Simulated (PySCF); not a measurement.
Gas-phase reaction: 3 (CH₃)₃SiH → 3 ethylsilane + C₃H₆ (cyclic)

Computed with PySCF (xtb for GFN2) and rigid-rotor harmonic-oscillator thermochemistry at 1 bar. † marks an energy on the PBE0/def2-TZVP geometry and frequencies; other levels use their own. 6-31G* has spherical d functions here. All species are closed-shell singlets. B3LYP is the form with VWN-RPA correlation. The harmonic model lacks anharmonicity and excited electronic states, which grow with temperature; levels with a mode under 35 cm⁻¹ are left out. Internal rotation in (CH₃)₃SiH, ethylsilane is treated as a harmonic vibration of one conformer, which makes the entropy rough.

ΔH° and ΔS° at 298 K: B3LYP/def2-TZVP† 369 kJ, 137 J/K; GFN2-xTB -21 kJ, 110 J/K; HF/6-31G* 329 kJ, 137 J/K; PBE0/def2-TZVP 382 kJ, 137 J/K.

Task: With the heat capacities included, give log10 K (1 bar) at 500, 1400, 1800, 2000, 2500 K from B3LYP/def2-TZVP†, GFN2-xTB, HF/6-31G*, PBE0/def2-TZVP.

Result: 
| T (K) | B3LYP/def2-TZVP† | GFN2-xTB | HF/6-31G* | PBE0/def2-TZVP |
|---|---|---|---|---|
| 500 | -31.6 | 7.8 | -27.5 | -33.0 |
| 1400 | -7.8 | 5.7 | -6.4 | -8.3 |
| 1800 | -4.9 | 5.4 | -3.8 | -5.3 |
| 2000 | -4.0 | 5.3 | -3.0 | -4.3 |
| 2500 | -2.2 | 5.1 | -1.4 | -2.5 |
